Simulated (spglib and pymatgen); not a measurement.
Space group P2₁/c (No. 14); a = 7.3833 Å, b = 7.6382 Å, c = 7.6535 Å, α = γ = 90.00°, β = 120.15°

```csv
atom,site,symmetry,x,y,z
Fe,2a,-1,0.0000,0.0000,0.0000
Fe,4e,1,0.7341,0.2671,0.0067
H,4e,1,0.6154,0.4421,0.2051
P,4e,1,0.2478,0.3887,0.2450
O,4e,1,0.3071,0.4986,0.1115
O,4e,1,0.4319,0.2680,0.3809
O,4e,1,0.8057,0.0141,0.1259
O,4e,1,0.0522,0.2706,0.1161
O,4e,1,0.2601,0.8658,0.2383
```

Q: Which lines does a powder of this crystal give with Fe Kα radiation (λ = 1.93735 Å)?

A: Simulated powder pattern, Fe Kα, λ = 1.93735 Å (kinematic, ideal powder, no thermal factors, no anomalous dispersion; the 30 strongest lines at most, above 1 %, up to 2θ = 90°):

| 2θ (°) | d (Å) | I/Imax (%) | hkl |
|---|---|---|---|
| 17.45 | 6.385 | 12 | (100) |
| 22.33 | 5.002 | 13 | (011) |
| 22.81 | 4.899 | 42 | (110) |
| 32.90 | 3.421 | 100 | (-1 1 2) |
| 33.45 | 3.366 | 52 | (111) |
| 33.90 | 3.323 | 9.9 | (-2 1 1) |
| 34.04 | 3.309 | 9.6 | (002) |
| 34.06 | 3.308 | 29 | (021) |
| 34.38 | 3.277 | 11 | (120) |
| 35.33 | 3.192 | 27 | (200) |
| 42.00 | 2.703 | 9.0 | (-1 2 2) |
| 42.81 | 2.654 | 13 | (-2 2 1) |
| 46.03 | 2.477 | 7.4 | (-2 2 2) |
| 48.11 | 2.376 | 8.2 | (031) |
| 48.26 | 2.369 | 7.1 | (-2 1 3) |
| 48.36 | 2.365 | 12 | (130) |
| 49.48 | 2.315 | 9.7 | (-3 1 2) |
| 54.39 | 2.120 | 12 | (-1 3 2)+(013) |
| 54.76 | 2.106 | 8.7 | (131) |
| 55.30 | 2.087 | 6.3 | (-2 2 3) |
| 56.39 | 2.050 | 13 | (310) |
| 60.97 | 1.910 | 8.5 | (040) |
| 63.33 | 1.845 | 7.9 | (-4 0 2) |
| 68.99 | 1.710 | 16 | (-2 2 4) |
| 70.28 | 1.683 | 18 | (222) |
| 71.70 | 1.654 | 19 | (042) |
| 72.77 | 1.633 | 9.6 | (330) |
| 73.05 | 1.628 | 8.2 | (-4 0 4) |
| 74.73 | 1.596 | 8.7 | (400) |
| 80.94 | 1.492 | 6.3 | (-1 3 4) |

Structure: Materials Project mp-1199228, relaxed with DFT. Analysis: spglib and pymatgen, 0.01 Å.
